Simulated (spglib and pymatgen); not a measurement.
## Y2C(NO)2 in P6₃/mmc

Space group P6₃/mmc (No. 194); a = 3.698 Å, b = 3.698 Å, c = 16.338 Å, α = 90.00°, β = 90.00°, γ = 120.00°

| atom | site | symmetry | x | y | z |
|---|---|---|---|---|---|
| Y | 4f | 3m. | 0.6667 | 0.3333 | 0.0887 |
| C | 2b | -6m2 | 0.0000 | 0.0000 | 0.2500 |
| N | 4e | 3m. | 0.0000 | 0.0000 | 0.1749 |
| O | 4f | 3m. | 0.3333 | 0.6667 | 0.0517 |

In the conventional cell, repeated periodically, the C atom at (0.0000, 0.0000, 0.2500) of the first cell is removed; no atom relaxes.

### Question
Which space group has the crystal after this change?

### Answer
Hexagonal, point group -6m2 (order 12, from 24), Pearson symbol hP13. Sites in one of the equivalent settings:

Space group P-6m2 (No. 187); a = b = 3.698 Å, c = 16.338 Å, α = β = 90.00°, γ = 120.00°

```tsv
atom	site	symmetry	x	y	z
Y	2i	3m.	0.6667	0.3333	0.1613
Y	2h	3m.	0.3333	0.6667	0.3387
C	1b	-6m2	0.0000	0.0000	0.5000
N	2g	3m.	0.0000	0.0000	0.4249
N	2g	3m.	0.0000	0.0000	0.0751
O	2i	3m.	0.6667	0.3333	0.3017
O	2h	3m.	0.3333	0.6667	0.1983
```

Structure: Materials Project mp-558658, relaxed with DFT. Worked out with spglib and pymatgen to 0.01 Å.
